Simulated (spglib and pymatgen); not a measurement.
```cif
data_CdSm
_chemical_formula_sum 'Sm1 Cd1'
_space_group_name_H-M_alt 'Pm-3m'
_space_group_IT_number 221
_space_group_name_Hall '-P 4 2 3'
_cell_length_a 3.79929
_cell_length_b 3.79929
_cell_length_c 3.79929
_cell_angle_alpha 90.000
_cell_angle_beta 90.000
_cell_angle_gamma 90.000
loop_
_atom_site_label
_atom_site_type_symbol
_atom_site_symmetry_multiplicity
_atom_site_Wyckoff_symbol
_atom_site_fract_x
_atom_site_fract_y
_atom_site_fract_z
_atom_site_occupancy
Sm1 Sm 1 b 0.50000 0.50000 0.50000 1
Cd1 Cd 1 a 0.00000 0.00000 0.00000 1
```

Question: Do the factor-group analysis of the Γ-point phonons.

Answer: Point group m-3m, 2 atoms in the primitive cell, 6 modes. Γ = 2T1u. Acoustic: T1u. IR active: T1u. Raman active: none. Silent: none. (Labels as in phonopy's character tables, standard setting.)

Structure: Materials Project mp-572, relaxed with DFT. Worked out with spglib and pymatgen to 0.01 Å.
